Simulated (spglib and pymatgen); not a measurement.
Input:

```cif
data_Cu4O8Rb12
_chemical_formula_sum 'Rb12 Cu4 O8'
_space_group_name_H-M_alt 'P 1'
_space_group_IT_number 1
_cell_length_a 6.72785
_cell_length_b 9.67276
_cell_length_c 9.40906
_cell_angle_alpha 90.000
_cell_angle_beta 111.950
_cell_angle_gamma 90.000
loop_
_space_group_symop_operation_xyz
  'x, y, z'
loop_
_atom_site_label
_atom_site_type_symbol
_atom_site_fract_x
_atom_site_fract_y
_atom_site_fract_z
_atom_site_occupancy
Rb1 Rb 0.24588 0.96570 0.50483 1
Rb2 Rb 0.75412 0.03430 0.49517 1
Rb3 Rb 0.75412 0.46570 0.99517 1
Rb4 Rb 0.24588 0.53430 0.00483 1
Rb5 Rb 0.26273 0.52432 0.62504 1
Rb6 Rb 0.73727 0.47568 0.37496 1
Rb7 Rb 0.73727 0.02432 0.87496 1
Rb8 Rb 0.26273 0.97568 0.12504 1
Rb9 Rb 0.75866 0.79114 0.18724 1
Rb10 Rb 0.24134 0.20886 0.81276 1
Rb11 Rb 0.24134 0.29114 0.31276 1
Rb12 Rb 0.75866 0.70886 0.68724 1
Cu1 Cu 0.29143 0.82090 0.82753 1
Cu2 Cu 0.70857 0.17910 0.17247 1
Cu3 Cu 0.70857 0.32090 0.67247 1
Cu4 Cu 0.29143 0.67910 0.32753 1
O1 O 0.50823 0.80110 0.37879 1
O2 O 0.49177 0.19890 0.62121 1
O3 O 0.49177 0.30110 0.12121 1
O4 O 0.50823 0.69890 0.87879 1
O5 O 0.93093 0.43872 0.72222 1
O6 O 0.06907 0.56128 0.27778 1
O7 O 0.06907 0.93872 0.77778 1
O8 O 0.93093 0.06128 0.22222 1
```

Question: What is the symmetry of this crystal? Give space group, standard cell and sites.

Answer: Monoclinic, point group 2/m, Pearson symbol mP24; the primitive cell holds 24 atoms. Sites, in one of the equivalent choices of origin:

Space group P2₁/c (No. 14); a = 6.728 Å, b = 9.673 Å, c = 9.409 Å, α = γ = 90.00°, β = 111.95°

```json
[
 {"atom": "Rb", "site": "4e", "symmetry": "1", "x": "0.2459", "y": "0.5343", "z": "0.0048"},
 {"atom": "Rb", "site": "4e", "symmetry": "1", "x": "0.2627", "y": "0.9757", "z": "0.1250"},
 {"atom": "Rb", "site": "4e", "symmetry": "1", "x": "0.2413", "y": "0.2911", "z": "0.3128"},
 {"atom": "Cu", "site": "4e", "symmetry": "1", "x": "0.7086", "y": "0.1791", "z": "0.1725"},
 {"atom": "O", "site": "4e", "symmetry": "1", "x": "0.4918", "y": "0.3011", "z": "0.1212"},
 {"atom": "O", "site": "4e", "symmetry": "1", "x": "0.0691", "y": "0.5613", "z": "0.2778"}
]
```

Coordinates from mp-28568 of the Materials Project (computed, not measured). Worked out with spglib and pymatgen to 0.01 Å.
